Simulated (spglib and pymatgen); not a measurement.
**TaS$_{2}$ in Cmcm**

Space group Cmcm (No. 63); a = 3.3394 Å, b = 5.7842 Å, c = 23.4846 Å, α = β = γ = 90.00°

| atom | site | symmetry | x | y | z |
|---|---|---|---|---|---|
| Ta | 4c | m2m | 0.0000 | 0.0822 | 0.7500 |
| S | 8f | m.. | 0.0000 | 0.2512 | 0.1841 |

### Question
Describe the stacking of atomic layers parallel to (011) and the surface mesh of an ideal cut.

### Answer
Surface mesh 3.339 Å × 24.186 Å, angle 90.0°, area 80.77 Å². The stacking repeats (up to a lateral shift) every 2.808 Å. Layers (atoms within 0.1 Å grouped), per mesh:

```
layer  height (Å)  atoms  gap to next (Å)
-----  ----------  -----  ---------------
1            0.00     Ta             0.57
2            0.57     S2             0.74
3            1.31     S2             0.57
4            1.89     Ta             0.92
```

Coordinates from mp-1217915 of the Materials Project (computed, not measured). By spglib and pymatgen, symprec 0.01 Å.
